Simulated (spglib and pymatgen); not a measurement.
**Pr$_{2}$NiO$_{4}$: one structure**

```cif
data_Ni2O8Pr4
_chemical_formula_sum 'Pr4 Ni2 O8'
_space_group_name_H-M_alt 'I4/mmm'
_space_group_IT_number 139
_space_group_name_Hall '-I 4 2'
_cell_length_a 3.88154
_cell_length_b 3.88154
_cell_length_c 12.44529
_cell_angle_alpha 90.000
_cell_angle_beta 90.000
_cell_angle_gamma 90.000
loop_
_atom_site_label
_atom_site_type_symbol
_atom_site_symmetry_multiplicity
_atom_site_Wyckoff_symbol
_atom_site_fract_x
_atom_site_fract_y
_atom_site_fract_z
_atom_site_occupancy
Pr1 Pr 4 e 0.00000 0.00000 0.36435 1
Ni1 Ni 2 a 0.00000 0.00000 0.00000 1
O1 O 4 e 0.00000 0.00000 0.17791 1
O2 O 4 c 0.00000 0.50000 0.00000 1
```

**Question.** With the formal charges Pr +3, Ni +2, O -2, give the electrostatic site potentials and the Ewald energy per formula unit.

**Answer.** Ewald energy -195.46 eV per Pr2NiO4 (-18859 kJ/mol). Potentials: Pr (4e) -28.09 V, Ni (2a) -28.31 V, O (4e) 19.93 V, O (4c) 21.50 V (zero of potential: the cell average). This is the point-charge term alone, without repulsion, polarisation or covalency.

Coordinates from mp-18839 of the Materials Project (computed, not measured). Analysis: spglib and pymatgen, 0.01 Å.
